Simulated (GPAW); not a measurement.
# Band edges of 7 1T chalcogenide and oxide monolayers below the vacuum level

Where do the band edges of these layers lie against the vacuum, how would they line up in contact, and how far do functional and basis move them?

Set-up. GPAW 26.7.0 with PAW setups. Cells and atoms relaxed with plane waves and PBE; single points at that geometry with a dipole layer: plane waves (PBE, LDA) and dzp orbitals (PBE). IE and EA are the highest filled and lowest empty Kohn-Sham levels on the mesh below the vacuum level of the upper face; the step is the upper less the lower vacuum level.

What came out:

| layer | a (Å) | IE | EA | IE LDA | EA LDA | IE dzp | step |
| --- | --- | --- | --- | --- | --- | --- | --- |
| 1T-SnO2 | 3.181 | 8.45 | 5.58 | 8.78 | 6.04 | 8.45 | −0.01 |
| 1T-TiO2 | 2.958 | 8.43 | 5.60 | 8.77 | 6.02 | 8.54 | +0.01 |
| 1T-ZrS2 | 3.681 | 6.47 | 5.25 | 6.63 | 5.53 | 6.42 | 0.00 |
| 1T-SnSSe | 3.781 | 6.42 | 5.38 | 6.60 | 5.70 | 6.31 | +0.33 |
| 1T-PtSTe | 3.808 | 6.29 | 5.38 | 6.49 | 5.61 | 6.35 | +1.50 |
| 1T-NiS2 | 3.353 | 5.83 | 5.21 | 6.01 | 5.47 | 5.80 | −0.01 |
| 1T-PtSeTe | 3.888 | 5.64 | 4.63 | 5.88 | 4.92 | 5.62 | +0.78 |

**Reading.** The ionisation energy runs from 8.45 eV (1T-SnO2) to 5.64 eV (1T-PtSeTe), and the gap on the mesh, IE − EA, from 0.62 eV (1T-NiS2) to 2.87 eV (1T-SnO2). LDA changes IE by +0.16 to +0.34 eV and the gap by −0.14 to −0.03 eV; the orbital basis changes IE by −0.11 to +0.11 eV. By Anderson's rule, 1T-SnO2 beside 1T-NiS2 has a valence offset of 8.45 − 5.83 = 2.62 eV and a conduction offset of 5.58 − 5.21 = 0.37 eV, a staggered (type II) line-up, though by a margin inside the error of semilocal gaps. 1T-SnSSe, 1T-PtSTe and 1T-PtSeTe have unlike faces, so from the lower face the PBE values of IE and EA equal the listed ones less the step.

Caveats: Energies are in eV, PBE unless marked. Semilocal gaps are too small, edges off the mesh are missed, and spin-orbit coupling is left out; stability of the layers wasn't tested. Anderson's rule ignores the charge that moves at a real contact. Layers with unlike faces were relaxed with their cell in a fully periodic cell without the dipole layer, so their atoms felt a small spurious field.

Measured cost of this study's runs, whether or not they are used above (GPAW, 3 atoms), on shared hosts:

| run | level | formula | k-mesh | cutoff | basis | hardware | runs | wall time |
| --- | --- | --- | --- | --- | --- | --- | --- | --- |
| relaxation | PBE | SnO2 | 12×12 | 600 eV | – | 1 thread of Intel Xeon Platinum 8375C at 2.90GHz (Ice Lake) | 1 | 3 min |
| whole script | PBE | SnO2 | 12×12 | various | various | 1 thread of Intel Xeon Platinum 8375C at 2.90GHz (Ice Lake) | 2 | 24 to 35 s each |
| whole script | LDA | SnO2 | 12×12 | 500 eV | – | 1 thread of Intel Xeon Platinum 8375C at 2.90GHz (Ice Lake) | 1 | 21 s |
| relaxation | PBE | TiO2; ZrS2; TePtS | 9×9 to 12×12 | 600 eV | – | 1 thread of Arm Neoverse V2 | 3 | 3.7 to 8.4 min each |
| whole script | PBE | TiO2; ZrS2; TePtS | 9×9 to 12×12 | various | various | 1 thread of Arm Neoverse V2 | 6 | 18 to 65 s each |
| whole script | LDA | TiO2; ZrS2; TePtS | 9×9 to 12×12 | 400 eV to 500 eV | – | 1 thread of Arm Neoverse V2 | 3 | 16 to 25 s each |
| relaxation | PBE | SnSeS; NiS2; TePtSe | 9×9 | 600 eV | – | 1 thread of Arm Neoverse V1 | 3 | 4.6 to 10 min each |
| whole script | PBE | SnSeS; NiS2; TePtSe | 9×9 | various | various | 1 thread of Arm Neoverse V1 | 6 | 22 to 48 s each |
| whole script | LDA | SnSeS; NiS2; TePtSe | 9×9 | 400 eV | – | 1 thread of Arm Neoverse V1 | 3 | 21 to 30 s each |
